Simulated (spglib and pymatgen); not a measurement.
BW: a form to analyse

```
CELL_PARAMETERS angstrom
      1.58091    -4.24111     0.00000
      1.58091     4.24111     0.00000
      0.00000     0.00000     3.09513
ATOMIC_POSITIONS crystal
  B  0.56102 0.43898 0.75000
  B  0.43898 0.56102 0.25000
  W  0.85539 0.14461 0.75000
  W  0.14461 0.85539 0.25000
```

Question: Give it as an XYZ file.

Answer: 
```xyz
4
Lattice="1.5809 -4.2411 0.0000 1.5809 4.2411 0.0000 0.0000 0.0000 3.0951" Properties=species:S:1:pos:R:3 pbc="T T T"
B      1.5809    -0.5176     2.3213
B      1.5809     0.5176     0.7738
W      1.5809    -3.0145     2.3213
W      1.5809     3.0145     0.7738
```

The structure is the DFT-relaxed one (GGA, GGA+U or r2SCAN) of Materials Project entry mp-1008487. Analysis: spglib and pymatgen, 0.01 Å.
